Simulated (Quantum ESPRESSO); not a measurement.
**Electric field gradients in Rb₂YTlI₆**

```
Rb2TlYI6
1.0
    0.00000     6.40101     6.40101
    6.40101     0.00000     6.40101
    6.40101     6.40101     0.00000
Rb Y Tl I
2 1 1 6
Direct
  0.75000   0.75000   0.75000
  0.25000   0.25000   0.25000
  0.00000   0.00000   0.00000
  0.50000   0.50000   0.50000
  0.76361   0.23639   0.23639
  0.23639   0.76361   0.76361
  0.23639   0.76361   0.23639
  0.76361   0.23639   0.76361
  0.23639   0.23639   0.76361
  0.76361   0.76361   0.23639
```
The cell comes from the Materials Project (a computed structure). It is Rb2YTlI6 in Fm-3m; whether this form has been observed was not checked. Stability against distortions was not tested. The run has no spin polarisation.

Convention: |Vzz| is the largest principal value, η_Q = (Vxx − Vyy)/Vzz, |C_Q| = |eQVzz/h|. Cores are frozen. I had no test against all-electron runs. Spin–orbit coupling is left out, a limit on I. The structure is static (0 K, no zero-point motion).

Quadrupole moments taken as inputs (sizes, barn, from the tables of PySCF and pymatgen): ⁸⁵Rb 0.276, ¹²⁷I 0.696.

### Question
What do the calculations give at each independent site (field gradients by a PBE PAW density (pw.x of a modified build of Quantum ESPRESSO, JTH datasets) with the all-electron reconstruction of Petrilli and co-workers, 20 Ha, k-mesh 3×3×3 through Γ)?

### Answer
```tsv
site	site symmetry	Vzz (10²¹ V/m²)	η_Q	∣C_Q∣ (MHz)
Rb (atoms 1, 2)	-43m	0	–	0 (⁸⁵Rb)
Y (atom 3)	m-3m	0	–	–
Tl (atom 4)	m-3m	0	–	–
I (atoms 5, 6, 7, 8, 9, 10)	4mm	18.88	0.00	318 (¹²⁷I)
```
